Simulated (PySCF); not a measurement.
Gas-phase reaction: 2 CH3SiH3 + 2 C3H4 (propyne) = 2 (CH3)2Si + C4H8 (cyclic)

Computed with PySCF (xtb for GFN2) and rigid-rotor harmonic-oscillator thermochemistry at 1 bar. † marks an energy on the PBE0/def2-TZVP geometry and frequencies; other levels use their own. MP2 freezes the core. 6-31G* has spherical d functions here. All species are closed-shell singlets. B3LYP is the form with VWN-RPA correlation. No R ln 2 is added for the mirror-image form of (CH3)2Si. (CH3)2Si: computed as isolated molecules; such fragments, hydroxides, amides, oligomers or adducts are transient or little studied in the gas. MP2 isn't extrapolated to the basis-set limit; its ΔH°(298 K) is 14.0 kJ in def2-SVP and 15.6 kJ in def2-TZVPP. The harmonic model lacks anharmonicity and excited electronic states, which grow with temperature; levels with a mode under 35 cm⁻¹ are left out. Internal rotation in CH3SiH3, (CH3)2Si is treated as a harmonic vibration of one conformer, which makes the entropy rough.

ΔH° and ΔS° at 298 K: B3LYP/6-31G* -21 kJ, -144 J/K; BLYP/def2-TZVP† 54 kJ, -147 J/K; GFN2-xTB 37 kJ, -135 J/K; M06-2X/def2-TZVP† -16 kJ, -147 J/K; MP2/def2-TZVPP† 16 kJ, -147 J/K.

With the heat capacities included, give log10 K (1 bar) at 600, 800, 1600, 1800, 2500 K from B3LYP/6-31G*, BLYP/def2-TZVP†, GFN2-xTB, M06-2X/def2-TZVP†, MP2/def2-TZVPP†.


```
T (K)  B3LYP/6-31G*  BLYP/def2-TZVP†  GFN2-xTB  M06-2X/def2-TZVP†  MP2/def2-TZVPP†
-----  ------------  ---------------  --------  -----------------  ---------------
600            -5.8            -12.5     -10.6               -6.5             -9.2
800            -6.4            -11.4     -10.0               -6.9             -8.9
1600           -7.2             -9.8      -9.2               -7.5             -8.5
1800           -7.3             -9.6      -9.1               -7.6             -8.5
2500           -7.5             -9.1      -8.8               -7.7             -8.3
```
